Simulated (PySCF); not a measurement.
**Worked example: entropy of an ideal gas**

C2H3ClO2Si, SMILES Cl[SiH]1OC=CO1.

Geometry optimised at PBE-D3(BJ)/def2-SVP. This is a generated structure with no PubChem entry under its InChIKey; it may be hypothetical.

PBE-D3(BJ)/def2-SVP in PySCF gives the harmonic wavenumbers 105, 173, 299, 487, 531, 566, 675, 705, 731, 790, 797, 835, 856, 1048, 1059, 1182, 1288, 1624, 2264, 3177, 3199 cm⁻¹ and the rotational temperatures 0.2496, 0.0830, 0.0742 K. The molar mass is 122.58 g/mol, the symmetry number 1, the spin multiplicity 1.

Work out the entropy at 298.15 K and 1 atm in the rigid-rotor, harmonic-oscillator model.


Translation (Sackur–Tetrode at 1 atm): S = R[1.5 ln M + 2.5 ln T − 1.16487] = 168.7 J/(mol K).
Rotation: q = (√π/σ) T^1.5/√(θA θB θC) = 233000, S = R[ln q + 3/2] = 115.2 J/(mol K).
Vibration: with u = 1.4388 ν/T, each mode gives R[u/(e^u − 1) − ln(1 − e^−u)]:
```csv
ν (cm⁻¹),modes,u,S (J/(mol K))
105,1,0.51,14.06
173,1,0.83,10.05
299,1,1.44,5.95
487,1,2.35,2.89
531,1,2.56,2.45
566,1,2.73,2.14
675,1,3.26,1.41
705,1,3.40,1.26
731,1,3.53,1.14
790,1,3.81,0.90
797,1,3.85,0.88
835,1,4.03,0.76
856,1,4.13,0.70
1048,1,5.06,0.32
1059,1,5.11,0.31
1182,1,5.70,0.19
1288,1,6.22,0.12
1624,1,7.84,0.03
```
The stiffer modes add less than 0.005 each. Sum 45.5 J/(mol K).
Spin: R ln 1 = 0.0 J/(mol K).
Total 329.5 J/(mol K); the program's own thermochemistry gives 329.5. Translation makes up 51 % and vibration 14 %. Anharmonicity, hindered rotation and orbital degeneracy are left out.
